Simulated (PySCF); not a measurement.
Gas-phase reaction: 2 C₃H₄ (propyne) + 4 H → 3 C₂H₄

Energies from PySCF (xtb for GFN2), thermal terms from the rigid-rotor harmonic-oscillator model, ideal gas at 1 bar. Table values come from the NASA 1993 polynomials. † marks an energy on the PBE0/def2-TZVP geometry and frequencies; other levels use their own. MP2 and CCSD(T) freeze the core. Open shells (unrestricted): H (multiplicity 2); the rest are closed-shell singlets. GFN2 has no spin-polarisation term. MP2 isn't extrapolated to the basis-set limit. CCSD(T) isn't extrapolated to the basis-set limit.

Levels: a) GFN2-xTB; b) CCSD(T)/def2-TZVPP†; c) PBE0/def2-TZVP; d) LDA/def2-TZVP†; e) MP2/def2-SVP†.

**Question.** Order the levels by the distance of their ΔH°(298 K) from the table for this reaction, closest first.

**Answer.** b (+3 kJ), c (+23 kJ), d (-52 kJ), a (-74 kJ), e (+110 kJ)

The table gives -1084 kJ. The order holds for this reaction alone, and for the 1993 entries, some of which have been revised since.
